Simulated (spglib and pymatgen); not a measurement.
BaCu₂GeSe₄ in P3₁21

Space group P3₁21 (No. 152); a = b = 6.5972 Å, c = 16.4047 Å, α = β = 90.00°, γ = 120.00°

| atom | site | symmetry | x | y | z |
|---|---|---|---|---|---|
| Ba | 3a | .2. | 0.5513 | 0.5513 | 0.0000 |
| Cu | 6c | 1 | 0.0775 | 0.4331 | 0.4222 |
| Ge | 3b | .2. | 0.7136 | 0.7136 | 0.5000 |
| Se | 6c | 1 | 0.0406 | 0.5321 | 0.0510 |
| Se | 6c | 1 | 0.3360 | 0.2297 | 0.1692 |

Question: Generate every atomic position in the conventional cell.

Answer: 24 atoms, in fractional coordinates:

```tsv
atom	x	y	z
Ba	0.0000	0.4487	0.6667
Ba	0.4487	0.0000	0.3333
Ba	0.5513	0.5513	0.0000
Cu	0.0775	0.4331	0.4222
Cu	0.3556	0.9225	0.0889
Cu	0.4331	0.0775	0.5778
Cu	0.5669	0.6444	0.7555
Cu	0.6444	0.5669	0.2445
Cu	0.9225	0.3556	0.9111
Ge	0.0000	0.2864	0.1667
Ge	0.2864	0.0000	0.8333
Ge	0.7136	0.7136	0.5000
Se	0.0406	0.5321	0.0510
Se	0.4679	0.5085	0.3843
Se	0.4915	0.9594	0.7177
Se	0.5085	0.4679	0.6157
Se	0.5321	0.0406	0.9490
Se	0.9594	0.4915	0.2823
Se	0.1063	0.7703	0.4975
Se	0.2297	0.3360	0.8308
Se	0.3360	0.2297	0.1692
Se	0.6640	0.8937	0.1641
Se	0.7703	0.1063	0.5025
Se	0.8937	0.6640	0.8359
```

Coordinates from mp-17252 of the Materials Project (computed, not measured). Analysis: spglib and pymatgen, 0.01 Å.
